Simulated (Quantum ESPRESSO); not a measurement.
# Electric field gradients in AlTlO₂

```
CELL_PARAMETERS angstrom
      0.00000     4.04272     4.04272
      4.04272     0.00000     4.04272
      4.04272     4.04272     0.00000
ATOMIC_POSITIONS crystal
  Al 0.25000 0.25000 0.25000
  Al 0.00000 0.00000 0.00000
  Tl 0.75000 0.75000 0.75000
  Tl 0.50000 0.50000 0.50000
  O  0.12500 0.12500 0.12500
  O  0.62500 0.12500 0.12500
  O  0.12500 0.12500 0.62500
  O  0.12500 0.62500 0.12500
```
The cell comes from the Materials Project (a computed structure). It is AlTlO2 in Fd-3m; whether this form has been observed was not checked. Stability against distortions was not tested.

Computed: field gradients by a PBE PAW density (pw.x of a modified build of Quantum ESPRESSO, JTH datasets) with the all-electron reconstruction of Petrilli and co-workers, 22.5 Ha, k-mesh 5×5×5 through Γ.

```csv
site,site symmetry,Vzz (a.u.),η_Q,∣C_Q∣ (MHz)
"Al (atoms 1, 2)",-43m,0,–,0 (²⁷Al)
"Tl (atoms 3, 4)",-43m,0,–,–
"O (atoms 5, 6, 7, 8)",-3m,0.217,0.00,1.30 (¹⁷O)
```

Quadrupole moments taken as inputs (sizes, barn, from the tables of PySCF and pymatgen): ²⁷Al 0.1466, ¹⁷O 0.0256.

Convention: |Vzz| is the largest principal value, η_Q = (Vxx − Vyy)/Vzz, |C_Q| = |eQVzz/h|. Cores are frozen. Against all-electron runs on small test molecules, this scheme's |Vzz| missed by −2 to +6 % on O. The structure is static (0 K, no zero-point motion).
